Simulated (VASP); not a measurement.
# SiNi with PBEsol + U: from relaxation to properties, part 10 of 10

What structure does SiNi take at this level, and what are its properties? The start is a cell from a database of measured crystal structures.

VASP 6.6.1; PBEsol, DFT+U (Ni d 4 eV), spin-polarised from a ferromagnetic start; plane waves and PAW (Si, Ni).

Still holding for the runs below: The k-mesh is coarse for a metal. A U on the itinerant d states of such a compound is hard to justify; it moves the bands at the Fermi level.

So far. Step 12 (Volume scan with PBEsol + U, volume scale 1.02): The run ends at a pressure of -3.83 GPa, with forces up to 0.047 eV/Å.

## (13) Volume scan with PBEsol + U, volume scale 1.04

The input, INCAR:

```
SYSTEM = SiNi
PREC = Accurate
ENCUT = 400
EDIFF = 1E-06
NELM = 100
ISMEAR = 0
SIGMA = 0.05
LREAL = .FALSE.
ALGO = Normal
GGA = PS
NBANDS = 43
ISPIN = 2
MAGMOM = 0 0 0 0 1 1 1 1
LDAU = .TRUE.
LDAUTYPE = 2
LDAUL = -1 2
LDAUU = 0 4
LDAUJ = 0 0
LDAUPRINT = 1
LASPH = .TRUE.
LMAXMIX = 4
LORBIT = 11
LWAVE = .FALSE.
LCHARG = .FALSE.
KPAR = 4
ISIF = 2
```

The input, POSCAR:

```
SiNi
1.0
    5.1028250616      0.0000000000      0.0000000000
    0.0000000000      3.3499347114      0.0000000000
    0.0000000000      0.0000000000      5.5326064152
Si Ni
4 4
Direct
    0.3197511308      0.7500000000      0.0869212313
    0.1802488692      0.2500000000      0.5869212313
    0.8197511308      0.7500000000      0.4130787687
    0.6802488692      0.2500000000      0.9130787687
    0.0098935867      0.2500000000      0.1872423958
    0.4901064133      0.7500000000      0.6872423958
    0.5098935867      0.2500000000      0.3127576042
    0.9901064133      0.7500000000      0.8127576042
```

The input, KPOINTS:

```
Automatic mesh
0
Gamma
5 7 4
0 0 0
```

Potentials, in the order of the species: Si and Ni (PBE family, release 64).

Command:

```bash
mpirun -np 4 vasp_std
```

Log:

```text
[... set-up lines as in an earlier step ...]
 entering main loop
       N       E                     dE             d eps       ncg     rms          rms(c)
DAV:   1     0.339346324333E+03    0.33935E+03   -0.20040E+04  6192   0.127E+03
DAV:   2    -0.147450624680E+02   -0.35409E+03   -0.33309E+03  6201   0.298E+02
DAV:   3    -0.454152726469E+02   -0.30670E+02   -0.29580E+02  6891   0.106E+02
DAV:   4    -0.461963783498E+02   -0.78111E+00   -0.77765E+00  7332   0.164E+01
[...]
DAV:  13    -0.427274228766E+02   -0.13479E-03   -0.32986E-04  7360   0.247E-01    0.341E-02
DAV:  14    -0.427274240434E+02   -0.11668E-05   -0.55925E-05  7356   0.686E-02    0.150E-02
DAV:  15    -0.427274243232E+02   -0.27982E-06   -0.40150E-06  5499   0.159E-02
   1 F= -.42727424E+02 E0= -.42727387E+02  d E =-.744232E-04  mag=    -0.0003
```

Run time: 39 s. Hardware: 4 MPI ranks of AMD EPYC 9R45, shared host; peak memory 1.1 GiB.

Parts of OUTCAR (step 13):

```text
  Total       -4.3910516     -4.2111679     -4.1618094      0.0000000      0.0000000      0.0000000
  in kB      -74.3879049    -71.3405309    -70.5043586      0.0000000      0.0000000      0.0000000
  external PRESSURE =     -72.0775981 kB  Pullay stress =       0.0000000 kB

 POSITION                                       TOTAL-FORCE (eV/Angst)
 -----------------------------------------------------------------------------------
      1.63163      2.51245      0.48090        -0.049916     -0.000000     -0.030159
      0.91978      0.83748      3.24720         0.049916     -0.000000     -0.030159
      4.18305      2.51245      2.28540        -0.049916      0.000000      0.030159
      3.47119      0.83748      5.05171         0.049916      0.000000      0.030159
      0.05049      0.83748      1.03594        -0.056312     -0.000000      0.076757
      2.50093      2.51245      3.80224         0.056312      0.000000      0.076757
      2.60190      0.83748      1.73036        -0.056312      0.000000     -0.076757
      5.05234      2.51245      4.49667         0.056312     -0.000000     -0.076757
 -----------------------------------------------------------------------------------
    total drift:                                0.000000      0.000000      0.000000

  FREE ENERGIE OF THE ION-ELECTRON SYSTEM (eV)
  ---------------------------------------------------
  free  energy   TOTEN  =       -42.7274243232 eV

  energy  without entropy=      -42.7273499000  energy(sigma->0) =      -42.72738711

[... 2 parts as in an earlier step ...]

[... 2 further parts left out ...]
[key lines of the parts left out:]
E-fermi :  10.3231
```

The pressure falls from -3.83 to -7.21 GPa.

The run ends at a pressure of -7.21 GPa, with forces up to 0.095 eV/Å.

## (14) Volume scan with PBEsol + U, volume scale 1.06

A prediction first. A least-squares parabola for the 6 pressures of evenly scaled cells so far, P = -0.06 -200.3 t +470 t² GPa with t = ln(V/V₁) and V₁ the volume at scale 1, gives -10.14 GPa at t = +0.0583.

INCAR is that of step 13.

POSCAR, as its differences from that of step 13:

```diff
@@ -2,5 +2,5 @@
 1.0
-    5.1028250616      0.0000000000      0.0000000000
-    0.0000000000      3.3499347114      0.0000000000
-    0.0000000000      0.0000000000      5.5326064152
+    5.1353280084      0.0000000000      0.0000000000
+    0.0000000000      3.3712724504      0.0000000000
+    0.0000000000      0.0000000000      5.5678468966
 Si Ni
```

KPOINTS is that of step 13.

Command:

```bash
mpirun -np 4 vasp_std
```

Log:

```text
[... set-up lines as in an earlier step ...]
 entering main loop
       N       E                     dE             d eps       ncg     rms          rms(c)
DAV:   1     0.338887299077E+03    0.33889E+03   -0.20146E+04  6192   0.127E+03
DAV:   2    -0.143507954370E+02   -0.35324E+03   -0.33243E+03  6203   0.297E+02
DAV:   3    -0.452326417834E+02   -0.30882E+02   -0.29758E+02  6871   0.106E+02
DAV:   4    -0.460281686029E+02   -0.79553E+00   -0.79186E+00  7377   0.164E+01
[...]
DAV:  13    -0.426357889477E+02   -0.14100E-03   -0.33574E-04  7248   0.246E-01    0.357E-02
DAV:  14    -0.426357916233E+02   -0.26756E-05   -0.62862E-05  7353   0.714E-02    0.164E-02
DAV:  15    -0.426357920809E+02   -0.45763E-06   -0.41718E-06  5731   0.170E-02
   1 F= -.42635792E+02 E0= -.42635755E+02  d E =-.740822E-04  mag=    -0.0003
```

It took 38 s on 4 MPI ranks; peak memory 1.1 GiB.

Parts of OUTCAR (step 14):

```text
  Total       -6.3545468     -6.0958956     -6.0098886     -0.0000000      0.0000000      0.0000000
  in kB     -105.6199211   -101.3208387    -99.8913027     -0.0000000      0.0000000      0.0000000
  external PRESSURE =    -102.2773542 kB  Pullay stress =       0.0000000 kB

 POSITION                                       TOTAL-FORCE (eV/Angst)
 -----------------------------------------------------------------------------------
      1.64203      2.52845      0.48396        -0.073074      0.000000     -0.045204
      0.92564      0.84282      3.26789         0.073074      0.000000     -0.045204
      4.20969      2.52845      2.29996        -0.073074      0.000000      0.045204
      3.49330      0.84282      5.08388         0.073074      0.000000      0.045204
      0.05081      0.84282      1.04254        -0.082862      0.000000      0.112717
      2.51686      2.52845      3.82646         0.082862     -0.000000      0.112717
      2.61847      0.84282      1.74139        -0.082862     -0.000000     -0.112717
      5.08452      2.52845      4.52531         0.082862     -0.000000     -0.112717
 -----------------------------------------------------------------------------------
    total drift:                                0.000000      0.000000      0.000000

  FREE ENERGIE OF THE ION-ELECTRON SYSTEM (eV)
  ---------------------------------------------------
  free  energy   TOTEN  =       -42.6357920809 eV

  energy  without entropy=      -42.6357179987  energy(sigma->0) =      -42.63575504

[... 2 parts as in an earlier step ...]

[... 2 further parts left out ...]
[key lines of the parts left out:]
E-fermi :  10.0447
```

The pressure falls from -7.21 to -10.23 GPa. The parabola predicted -10.14 GPa, +0.09 GPa off.

## (15) The series together

Times are for 4 MPI ranks of AMD EPYC 9R45, shared host. Results by setting:

```csv
no.,volume scale,energy above the lowest point (meV/atom),pressure (GPa),time,memory (GiB)
1,0.94,31.72,14.14,35 s,1
2,0.96,14.3,8.873,34 s,1.0
3,0.98,3.94,4.166,38 s,1.1
4,1,0,-0.04928,38 s,1.1
5,1.02,1.78,-3.829,38 s,1.1
6,1.04,8.64,-7.208,39 s,1.1
7,1.06,20.1,-10.23,38 s,1.1
```

## (16) Fit for PBEsol + U

This step: Birch-Murnaghan fit, PBEsol, DFT+U (Ni d 4 eV); plane waves and PAW (VASP 6.6.1).

Derived from the runs above.

This step gave:

```yaml
pressure_derivative_of_the_bulk_modulus: 4.538
r_m_s_error_of_the_fit: 1.34e-5 eV/atom
minimum_inside_the_sampled_range: yes
bulk_modulus: 197.8 GPa
equilibrium_volume_of_the_fit: 11.41 Å³/atom
```

Table of energy above the fitted minimum by volume:

```csv
volume (Å³/atom),energy above the fitted minimum (eV/atom)
10.685,0.0318
10.912,0.0144
11.140,0.00401
11.367,7.8e-5
11.595,0.00186
11.822,0.00872
12.049,0.0202
```

The fit over cells of fixed shape and fractional positions puts the volume +0.35 % from the relaxed one. At a finite cutoff and mesh the minimum of the energy and the zero of the stress don't quite coincide, and the relaxation stops at a threshold. The atoms bear forces along the scan, since they were held; freeing them would lower the modulus.

## (17) A single point (PBEsol + U) with a changed input

This step: PBEsol, DFT+U (Ni d 4 eV), spin-polarised from a ferromagnetic start; plane waves and PAW (Si, Ni) (VASP 6.6.1).

A single point gives energy, forces and stress at these settings. Some settings are moved from the usual, to see what they do.

INCAR is that of step 14.

POSCAR, as its differences from that of step 14:

```diff
@@ -2,5 +2,5 @@
 1.0
-    5.1353280084      0.0000000000      0.0000000000
-    0.0000000000      3.3712724504      0.0000000000
-    0.0000000000      0.0000000000      5.5678468966
+    5.0365471044      0.0000000000      0.0000000000
+    0.0000000000      3.3064241409      0.0000000000
+    0.0000000000      0.0000000000      5.4607462501
 Si Ni
```

The input, KPOINTS:

```
Automatic mesh
0
Gamma
2 4 2
0 0 0
```

Command:

```bash
mpirun -np 4 vasp_std
```

Log:

```text
[... set-up lines as in an earlier step ...]
 entering main loop
       N       E                     dE             d eps       ncg     rms          rms(c)
DAV:   1     0.345580286446E+03    0.34558E+03   -0.20114E+04  2064   0.129E+03
DAV:   2    -0.140403901112E+02   -0.35962E+03   -0.33812E+03  2067   0.302E+02
DAV:   3    -0.455181672782E+02   -0.31478E+02   -0.30288E+02  2274   0.108E+02
DAV:   4    -0.463233577124E+02   -0.80519E+00   -0.80153E+00  2425   0.166E+01
DAV:   5    -0.463437896590E+02   -0.20432E-01   -0.20423E-01  2524   0.242E+00    0.275E+01
DAV:   6    -0.505364759288E+02   -0.41927E+01   -0.55052E+01  2438   0.115E+02    0.234E+01
DAV:   7    -0.428268387797E+02    0.77096E+01   -0.23011E+01  2419   0.761E+01    0.573E+00
DAV:   8    -0.428823693775E+02   -0.55531E-01   -0.16150E+00  2505   0.675E+00    0.332E+00
DAV:   9    -0.428198597372E+02    0.62510E-01   -0.17445E-01  2413   0.568E+00    0.968E-01
DAV:  10    -0.428218849907E+02   -0.20253E-02   -0.17946E-02  2870   0.103E+00    0.471E-01
DAV:  11    -0.428222874991E+02   -0.40251E-03   -0.25752E-03  2469   0.449E-01    0.231E-01
DAV:  12    -0.428224688545E+02   -0.18136E-03   -0.84740E-04  2697   0.375E-01    0.101E-01
DAV:  13    -0.428225153629E+02   -0.46508E-04   -0.19683E-04  2459   0.158E-01    0.298E-02
DAV:  14    -0.428225128807E+02    0.24822E-05   -0.23885E-05  2553   0.463E-02    0.113E-02
DAV:  15    -0.428225127033E+02    0.17737E-06   -0.44229E-06  1923   0.188E-02
   1 F= -.42822513E+02 E0= -.42822144E+02  d E =-.737478E-03  mag=    -0.0001
```

Elapsed: 16 s, on 4 MPI ranks; peak memory 0.8 GiB; 60 s of CPU time.

Parts of OUTCAR (step 17):

```text
   k-points           NKPTS =     12   k-points in BZ     NKDIM =     12   number of bands    NBANDS=     43

   NELECT =      56.0000    total number of electrons

atom =   5  type =  2  l = 2

 onsite density matrix

spin component  1

  0.8718  0.0285 -0.0000 -0.0000  0.0000
  0.0285  0.8376  0.0000 -0.0000  0.0000
 -0.0000  0.0000  0.8836 -0.0188  0.0144
 -0.0000 -0.0000 -0.0188  0.8803 -0.0175
  0.0000  0.0000  0.0144 -0.0175  0.8949

spin component  2

  0.8718  0.0285  0.0000 -0.0000 -0.0000
  0.0285  0.8376 -0.0000  0.0000 -0.0000
  0.0000 -0.0000  0.8836 -0.0188  0.0144
 -0.0000  0.0000 -0.0188  0.8803 -0.0175
 -0.0000 -0.0000  0.0144 -0.0175  0.8949

 occupancies and eigenvectors

  o =  0.8214  v =  0.0000  0.0000  0.0000  0.0000  0.0000 -0.4928  0.8701  0.0000 -0.0000 -0.0000      0.0000  0.0000  0.0000  0.0000  0.0000  0.0000  0.0000  0.0000  0.0000  0.0000
  o =  0.8215  v = -0.4929  0.8701 -0.0000 -0.0000  0.0000  0.0000  0.0000  0.0000  0.0000  0.0000      0.0000  0.0000  0.0000  0.0000  0.0000  0.0000  0.0000  0.0000  0.0000  0.0000
  o =  0.8625  v =  0.0000  0.0000  0.0000  0.0000  0.0000  0.0000  0.0000  0.5929  0.7887  0.1625      0.0000  0.0000  0.0000  0.0000  0.0000  0.0000  0.0000  0.0000  0.0000  0.0000
  o =  0.8625  v =  0.0000  0.0000  0.5920  0.7892  0.1634  0.0000  0.0000  0.0000  0.0000  0.0000      0.0000  0.0000  0.0000  0.0000  0.0000  0.0000  0.0000  0.0000  0.0000  0.0000
  o =  0.8756  v =  0.0000  0.0000  0.0000  0.0000  0.0000  0.0000 -0.0000  0.6075 -0.3056 -0.7332      0.0000  0.0000  0.0000  0.0000  0.0000  0.0000  0.0000  0.0000  0.0000  0.0000
  o =  0.8757  v =  0.0000 -0.0000 -0.6083  0.3045  0.7330  0.0000  0.0000  0.0000  0.0000  0.0000      0.0000  0.0000  0.0000  0.0000  0.0000  0.0000  0.0000  0.0000  0.0000  0.0000
  o =  0.8880  v =  0.0000  0.0000  0.0000  0.0000  0.0000 -0.8701 -0.4928 -0.0000  0.0000  0.0000      0.0000  0.0000  0.0000  0.0000  0.0000  0.0000  0.0000  0.0000  0.0000  0.0000
  o =  0.8880  v = -0.8701 -0.4929  0.0000  0.0000 -0.0000  0.0000  0.0000  0.0000  0.0000  0.0000      0.0000  0.0000  0.0000  0.0000  0.0000  0.0000  0.0000  0.0000  0.0000  0.0000
  o =  0.9206  v =  0.0000  0.0000  0.0000  0.0000  0.0000  0.0000 -0.0000  0.5287 -0.5334  0.6603      0.0000  0.0000  0.0000  0.0000  0.0000  0.0000  0.0000  0.0000  0.0000  0.0000
  o =  0.9206  v =  0.0000 -0.0000  0.5287 -0.5333  0.6604  0.0000  0.0000  0.0000  0.0000  0.0000      0.0000  0.0000  0.0000  0.0000  0.0000  0.0000  0.0000  0.0000  0.0000  0.0000

atom =   6  type =  2  l = 2

 onsite density matrix

spin component  1

  0.8718 -0.0285 -0.0000 -0.0000  0.0000
 -0.0285  0.8376 -0.0000  0.0000 -0.0000
 -0.0000 -0.0000  0.8836  0.0188  0.0144
 -0.0000  0.0000  0.0188  0.8803  0.0175
  0.0000 -0.0000  0.0144  0.0175  0.8949

spin component  2

  0.8718 -0.0285  0.0000 -0.0000 -0.0000
 -0.0285  0.8376  0.0000 -0.0000  0.0000
  0.0000  0.0000  0.8836  0.0188  0.0144
 -0.0000 -0.0000  0.0188  0.8803  0.0175
 -0.0000  0.0000  0.0144  0.0175  0.8949

 occupancies and eigenvectors

  o =  0.8214  v =  0.0000  0.0000  0.0000  0.0000  0.0000  0.4928  0.8701 -0.0000  0.0000  0.0000      0.0000  0.0000  0.0000  0.0000  0.0000  0.0000  0.0000  0.0000  0.0000  0.0000
  o =  0.8215  v =  0.4929  0.8701  0.0000  0.0000 -0.0000  0.0000  0.0000  0.0000  0.0000  0.0000      0.0000  0.0000  0.0000  0.0000  0.0000  0.0000  0.0000  0.0000  0.0000  0.0000
  o =  0.8625  v =  0.0000  0.0000  0.0000  0.0000  0.0000  0.0000 -0.0000 -0.5929  0.7887 -0.1625      0.0000  0.0000  0.0000  0.0000  0.0000  0.0000  0.0000  0.0000  0.0000  0.0000
  o =  0.8625  v =  0.0000  0.0000 -0.5920  0.7892 -0.1634  0.0000  0.0000  0.0000  0.0000  0.0000      0.0000  0.0000  0.0000  0.0000  0.0000  0.0000  0.0000  0.0000  0.0000  0.0000
  o =  0.8756  v =  0.0000  0.0000  0.0000  0.0000  0.0000  0.0000 -0.0000 -0.6075 -0.3056  0.7332      0.0000  0.0000  0.0000  0.0000  0.0000  0.0000  0.0000  0.0000  0.0000  0.0000
[...]
onsite density matrix

spin component  1

  0.8718  0.0285  0.0000 -0.0000  0.0000
  0.0285  0.8376 -0.0000 -0.0000  0.0000
  0.0000 -0.0000  0.8836 -0.0188  0.0144
 -0.0000 -0.0000 -0.0188  0.8803 -0.0175
  0.0000  0.0000  0.0144 -0.0175  0.8949

spin component  2

  0.8718  0.0285 -0.0000 -0.0000 -0.0000
  0.0285  0.8376  0.0000  0.0000 -0.0000
 -0.0000  0.0000  0.8836 -0.0188  0.0144
 -0.0000  0.0000 -0.0188  0.8803 -0.0175
 -0.0000 -0.0000  0.0144 -0.0175  0.8949

 occupancies and eigenvectors

  o =  0.8214  v =  0.0000  0.0000  0.0000  0.0000  0.0000 -0.4928  0.8701 -0.0000 -0.0000 -0.0000      0.0000  0.0000  0.0000  0.0000  0.0000  0.0000  0.0000  0.0000  0.0000  0.0000
  o =  0.8215  v = -0.4929  0.8701  0.0000 -0.0000  0.0000  0.0000  0.0000  0.0000  0.0000  0.0000      0.0000  0.0000  0.0000  0.0000  0.0000  0.0000  0.0000  0.0000  0.0000  0.0000
  o =  0.8625  v =  0.0000  0.0000  0.0000  0.0000  0.0000  0.0000  0.0000  0.5929  0.7887  0.1625      0.0000  0.0000  0.0000  0.0000  0.0000  0.0000  0.0000  0.0000  0.0000  0.0000
  o =  0.8625  v =  0.0000 -0.0000  0.5920  0.7892  0.1634  0.0000  0.0000  0.0000  0.0000  0.0000      0.0000  0.0000  0.0000  0.0000  0.0000  0.0000  0.0000  0.0000  0.0000  0.0000
  o =  0.8756  v =  0.0000  0.0000  0.0000  0.0000  0.0000  0.0000  0.0000 -0.6075  0.3056  0.7332      0.0000  0.0000  0.0000  0.0000  0.0000  0.0000  0.0000  0.0000  0.0000  0.0000
  o =  0.8757  v =  0.0000 -0.0000 -0.6083  0.3045  0.7330  0.0000  0.0000  0.0000  0.0000  0.0000      0.0000  0.0000  0.0000  0.0000  0.0000  0.0000  0.0000  0.0000  0.0000  0.0000
  o =  0.8880  v =  0.0000  0.0000  0.0000  0.0000  0.0000 -0.8701 -0.4928  0.0000  0.0000  0.0000      0.0000  0.0000  0.0000  0.0000  0.0000  0.0000  0.0000  0.0000  0.0000  0.0000
  o =  0.8880  v = -0.8701 -0.4929 -0.0000  0.0000 -0.0000  0.0000  0.0000  0.0000  0.0000  0.0000      0.0000  0.0000  0.0000  0.0000  0.0000  0.0000  0.0000  0.0000  0.0000  0.0000
  o =  0.9206  v =  0.0000  0.0000  0.0000  0.0000  0.0000  0.0000 -0.0000 -0.5287  0.5334 -0.6603      0.0000  0.0000  0.0000  0.0000  0.0000  0.0000  0.0000  0.0000  0.0000  0.0000
  o =  0.9206  v =  0.0000  0.0000 -0.5287  0.5333 -0.6604  0.0000  0.0000  0.0000  0.0000  0.0000      0.0000  0.0000  0.0000  0.0000  0.0000  0.0000  0.0000  0.0000  0.0000  0.0000

 E-fermi :  11.1740

 spin component 1
 k-point     1 :       0.0000    0.0000    0.0000
  band No.  band energies     occupation
    ...
     24       8.3821      1.00000
     25       8.9443      1.00000
     26       9.4976      1.00000
     27       9.7629      1.00000
     28       9.8911      1.00000
     29      11.6059      0.00000
     30      12.3236      0.00000
     31      14.5672      0.00000
     32      15.1204      0.00000
     33      15.1522      0.00000
    ...

 k-point     2 :       0.5000    0.0000    0.0000
  band No.  band energies     occupation
    ...
     22       8.0594      1.00000
     23       8.4391      1.00000
     24       8.4391      1.00000
     25       8.5187      1.00000
     26       8.5187      1.00000
     27      12.1245      0.00000
     28      12.1245      0.00000
     29      12.1628      0.00000
     30      12.1628      0.00000
     31      14.9810      0.00000
    ...

  Total       -0.4780266      0.0682181     -0.1504533      0.0000000      0.0000000      0.0000000
  in kB       -8.4220773      1.2018948     -2.6507511      0.0000000      0.0000000      0.0000000
  external PRESSURE =      -3.2903112 kB  Pullay stress =       0.0000000 kB

 POSITION                                       TOTAL-FORCE (eV/Angst)
 -----------------------------------------------------------------------------------
      1.61044      2.47982      0.47465         0.033188     -0.000000     -0.003803
      0.90783      0.82661      3.20503        -0.033188     -0.000000     -0.003803
      4.12872      2.47982      2.25572         0.033188      0.000000      0.003803
      3.42611      0.82661      4.98609        -0.033188     -0.000000      0.003803
      0.04983      0.82661      1.02248        -0.004382      0.000000     -0.055369
      2.46844      2.47982      3.75286         0.004382     -0.000000     -0.055369
      2.56810      0.82661      1.70789        -0.004382      0.000000      0.055369
      4.98672      2.47982      4.43826         0.004382     -0.000000      0.055369
 -----------------------------------------------------------------------------------
    total drift:                                0.000000      0.000000      0.000000

  FREE ENERGIE OF THE ION-ELECTRON SYSTEM (eV)
  ---------------------------------------------------
  free  energy   TOTEN  =       -42.8225127033 eV

  energy  without entropy=      -42.8217752254  energy(sigma->0) =      -42.82214396

[... 8 parts as in an earlier step ...]

[... 14 further parts left out ...]
```

The run converged; its settings lie outside those of the reference runs, so its numbers are set aside.

Against the sound run on this cell (volume scan with PBEsol + U) the energy at zero smearing moves by -3.2 meV an atom and the pressure by -0.28 GPa.

Settings moved from the usual: k-mesh = 2×4×2. KPOINTS differs too.

The mesh holds 12 irreducible points against 36.

## (18) Summary of results

| Property | Result |
| --- | --- |
| relaxed volume | 11.37 Å³/atom |
| relaxed conventional cell a, b, c | 5.037, 3.306, 5.461 Å |
| space group after relaxing, within 0.02 Å | Pnma (No. 62) |
| moment of the cell (7×10×6 mesh) | 0 μB |
| band gap | none, a metal |
| DOS at the Fermi level | 1.70 states/eV/cell |
| highest zone-centre mode | 421 cm⁻¹ |
| bulk modulus from the fit | 198 GPa |
| volume from the fit | 11.4 Å³/atom |

In words: With PBEsol + U, SiNi relaxes to 11.37 Å³/atom in space group Pnma, comes out as a metal, loses the moments it was started with and has a bulk modulus of 198 GPa at fixed shape and positions, an upper bound. Against the listed cell the volume lies -6.0 % (a -2.6 %, b -0.9 %, c -2.6 %). Bands along the symmetry lines (PBEsol + U): Of the bands kept, 4 cross the Fermi level on this path. Vibrations at Γ (PBEsol + U): The highest mode in this list at Γ, 420.6 cm⁻¹, is mostly motion of Si (96 % of the kinetic energy). The k-sampling is coarse for a metal, so the Fermi level, moments, pressures and the shape of the cell carry errors. Only the typed magnetic starts were tried, so the magnetic ground state may differ and with it the other results. Modes at Γ alone can't show that the crystal is stable at other wave vectors. In such a metal, moments, volume and the states at the Fermi level hinge on the chosen U. No search among competing phases was made, and a listed structure need not be the one stable at ambient conditions. All values are for a static lattice at zero temperature.

[Lines on the potential files, build, host, timing and source positions are cut from VASP's logs without a mark.]

[Logs are printed without paths, hosts, clocks, repeated set-up lines and the standing remarks that a program may print on its own settings, such as how far it seeks lower states.]

[Hosts, paths, dates, database ids (printed as entryN), source tags and the programs' standing remarks are cut or masked in the printed files.]

[A measured line is paired with the nearest computed mode of its activity, which favours agreement.]

[In band tables of VASP the shares of atoms and orbitals are scaled to a sum of 1 inside the atoms' spheres.]
